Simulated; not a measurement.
Potential energy curve for SeH, doublet.

Levels: UHF/cc-pVDZ; UMP2 = MP2 on UHF/cc-pVDZ, cores with 3d frozen; UCCSD = CCSD on UHF/cc-pVDZ, cores with 3d frozen; UCCSD(T) = unnamed code with CCSD(T) on UHF/cc-pVDZ, cores with 3d frozen; CASSCF(7,5)/cc-pVDZ; MRCISD+Q = unnamed code with FIC MRCISD+Q on CASSCF(7,5)/cc-pVDZ, cores with 3d frozen; NEVPT2 = SC NEVPT2 on CASSCF(7,5)/cc-pVDZ, cores with 3d frozen; NEVPT4(SD) = FIC NEVPT4(SD) on CASSCF(7,5)/cc-pVDZ, cores with 3d frozen; UCCSDT = CCSDT on UHF/cc-pVDZ, cores with 3d frozen; UCCSDT(Q) = unnamed code with CCSDT(Q) on UHF/cc-pVDZ, cores with 3d frozen; UKS-PBE = unrestricted PBE/cc-pVDZ; UKS-B3LYP = unrestricted B3LYP/cc-pVDZ; FCI = full CI/cc-pVDZ, cores with 3d frozen run with an electronic-structure code.

All curves are set to zero at 1.47 Å and compared with full CI in the same basis at 1.47, 1.51, 1.54, 1.63, 1.70, 1.81, 1.96, 2.23, 2.46, 2.63, 2.91, 3.23, 3.63, 3.97, 4.44, 5.26 Å.

### Question
Which method stays most parallel to full CI over these points, and which least?

### Answer
UCCSDT(Q) has the smallest spread and UHF the largest. In order (eV): UCCSDT(Q) 0.0102, MRCISD+Q 0.0138, UCCSDT 0.0159, NEVPT4(SD) 0.0210, NEVPT2 0.0842, UCCSD(T) 0.1047, UCCSD 0.1673, UKS-B3LYP 0.3125, CASSCF(7,5) 0.3435, UKS-PBE 0.3586, UMP2 0.5622, UHF 1.0676.

Errors against full CI at some of the points (eV):

```json
[
 {"method": "UCCSDT(Q)", "1.81 Å": "0.000", "2.23 Å": "0.002", "2.91 Å": "-0.002", "3.63 Å": "-0.002", "5.26 Å": "-0.008"},
 {"method": "MRCISD+Q", "1.81 Å": "0.000", "2.23 Å": "-0.002", "2.91 Å": "-0.011", "3.63 Å": "-0.013", "5.26 Å": "-0.014"},
 {"method": "UCCSDT", "1.81 Å": "0.001", "2.23 Å": "0.006", "2.91 Å": "0.003", "3.63 Å": "-0.002", "5.26 Å": "-0.009"},
 {"method": "NEVPT4(SD)", "1.81 Å": "-0.005", "2.23 Å": "-0.009", "2.91 Å": "-0.018", "3.63 Å": "-0.020", "5.26 Å": "-0.021"},
 {"method": "NEVPT2", "1.81 Å": "-0.033", "2.23 Å": "-0.058", "2.91 Å": "-0.077", "3.63 Å": "-0.081", "5.26 Å": "-0.084"},
 {"method": "UCCSD(T)", "1.81 Å": "0.007", "2.23 Å": "0.053", "2.91 Å": "0.061", "3.63 Å": "-0.002", "5.26 Å": "-0.013"},
 {"method": "UCCSD", "1.81 Å": "0.024", "2.23 Å": "0.108", "2.91 Å": "0.045", "3.63 Å": "-0.030", "5.26 Å": "-0.042"},
 {"method": "UKS-B3LYP", "1.81 Å": "-0.015", "2.23 Å": "0.132", "2.91 Å": "0.247", "3.63 Å": "0.279", "5.26 Å": "0.294"},
 {"method": "CASSCF(7,5)", "1.81 Å": "-0.095", "2.23 Å": "-0.211", "2.91 Å": "-0.317", "3.63 Å": "-0.339", "5.26 Å": "-0.344"},
 {"method": "UKS-PBE", "1.81 Å": "-0.070", "2.23 Å": "0.029", "2.91 Å": "0.239", "3.63 Å": "0.273", "5.26 Å": "0.288"},
 {"method": "UMP2", "1.81 Å": "0.126", "2.23 Å": "0.422", "2.91 Å": "-0.024", "3.63 Å": "-0.127", "5.26 Å": "-0.140"},
 {"method": "UHF", "1.81 Å": "0.179", "2.23 Å": "-0.078", "2.91 Å": "-0.723", "3.63 Å": "-0.848", "5.26 Å": "-0.865"}
]
```

The scan ran from 1.17 to 5.97 Å; beyond the distances shown full CI changes its symmetry label. The unrestricted determinant behind UHF, UMP2, UCCSD, UCCSD(T), UCCSDT, UCCSDT(Q) is spin-contaminated at 1.96 to 5.26 Å (<S²> up to 1.8, against 0.75 for a pure doublet). The unrestricted determinant behind UKS-PBE is spin-contaminated at 2.46 to 5.26 Å (<S²> up to 1.8, against 0.75 for a pure doublet). The unrestricted determinant behind UKS-B3LYP is spin-contaminated at 2.23 to 5.26 Å (<S²> up to 1.8, against 0.75 for a pure doublet).
